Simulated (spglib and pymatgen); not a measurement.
## YbIn$_{2}$Au in Cmcm

Space group Cmcm (No. 63); a = 4.589 Å, b = 10.822 Å, c = 7.722 Å, α = 90.00°, β = 90.00°, γ = 90.00°

```csv
atom,site,symmetry,x,y,z
Yb,4c,m2m,0.0000,0.0758,0.7500
In,8f,m..,0.0000,0.6341,0.0500
Au,4c,m2m,0.0000,0.2111,0.2500
```

Problem. Expand the sites to the full conventional cell.

Solution. 16 atoms, in fractional coordinates:

```json
[
 {"atom": "Yb", "x": "0.0000", "y": "0.0758", "z": "0.7500"},
 {"atom": "Yb", "x": "0.0000", "y": "0.9242", "z": "0.2500"},
 {"atom": "Yb", "x": "0.5000", "y": "0.4242", "z": "0.2500"},
 {"atom": "Yb", "x": "0.5000", "y": "0.5758", "z": "0.7500"},
 {"atom": "In", "x": "0.0000", "y": "0.3659", "z": "0.5500"},
 {"atom": "In", "x": "0.0000", "y": "0.3659", "z": "0.9500"},
 {"atom": "In", "x": "0.0000", "y": "0.6341", "z": "0.0500"},
 {"atom": "In", "x": "0.0000", "y": "0.6341", "z": "0.4500"},
 {"atom": "In", "x": "0.5000", "y": "0.1341", "z": "0.0500"},
 {"atom": "In", "x": "0.5000", "y": "0.1341", "z": "0.4500"},
 {"atom": "In", "x": "0.5000", "y": "0.8659", "z": "0.5500"},
 {"atom": "In", "x": "0.5000", "y": "0.8659", "z": "0.9500"},
 {"atom": "Au", "x": "0.0000", "y": "0.2111", "z": "0.2500"},
 {"atom": "Au", "x": "0.0000", "y": "0.7889", "z": "0.7500"},
 {"atom": "Au", "x": "0.5000", "y": "0.2889", "z": "0.7500"},
 {"atom": "Au", "x": "0.5000", "y": "0.7111", "z": "0.2500"}
]
```

Structure: Materials Project mp-20746, relaxed with DFT. Worked out with spglib and pymatgen to 0.01 Å.
